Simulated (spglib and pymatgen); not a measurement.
LiAl$_{3}$: one structure

Space group I4/mmm (No. 139); a = b = 4.0033 Å, c = 7.9702 Å, α = β = γ = 90.00°

| atom | site | symmetry | x | y | z |
|---|---|---|---|---|---|
| Li | 2a | 4/mmm | 0.0000 | 0.0000 | 0.0000 |
| Al | 4d | -4m2 | 0.0000 | 0.5000 | 0.2500 |
| Al | 2b | 4/mmm | 0.0000 | 0.0000 | 0.5000 |

**Question.** Which reflections appear in the electron diffraction pattern down [101]?

**Answer.** one of each Friedel pair, out to 1.00 1/Å (kinematic intensities, thin crystal, no double diffraction; above 0.5 % of the strongest):

```json
[
 {"hkl": "1 0 -1", "g (1/Å)": "0.280", "d (Å)": "3.577", "I (%)": "13"},
 {"hkl": "020", "g (1/Å)": "0.500", "d (Å)": "2.002", "I (%)": "100"},
 {"hkl": "2 0 -2", "g (1/Å)": "0.559", "d (Å)": "1.789", "I (%)": "3.4"},
 {"hkl": "1 2 -1", "g (1/Å)": "0.572", "d (Å)": "1.747", "I (%)": "3.2"},
 {"hkl": "1 -2 -1", "g (1/Å)": "0.572", "d (Å)": "1.747", "I (%)": "3.2"},
 {"hkl": "2 2 -2", "g (1/Å)": "0.750", "d (Å)": "1.334", "I (%)": "1.6"},
 {"hkl": "2 -2 -2", "g (1/Å)": "0.750", "d (Å)": "1.334", "I (%)": "1.6"},
 {"hkl": "3 0 -3", "g (1/Å)": "0.839", "d (Å)": "1.192", "I (%)": "1.2"},
 {"hkl": "3 2 -3", "g (1/Å)": "0.976", "d (Å)": "1.024", "I (%)": "0.8"},
 {"hkl": "3 -2 -3", "g (1/Å)": "0.976", "d (Å)": "1.024", "I (%)": "0.8"},
 {"hkl": "040", "g (1/Å)": "0.999", "d (Å)": "1.001", "I (%)": "16"}
]
```

Structure: Materials Project mp-975906, relaxed with DFT. Worked out with spglib and pymatgen to 0.01 Å.
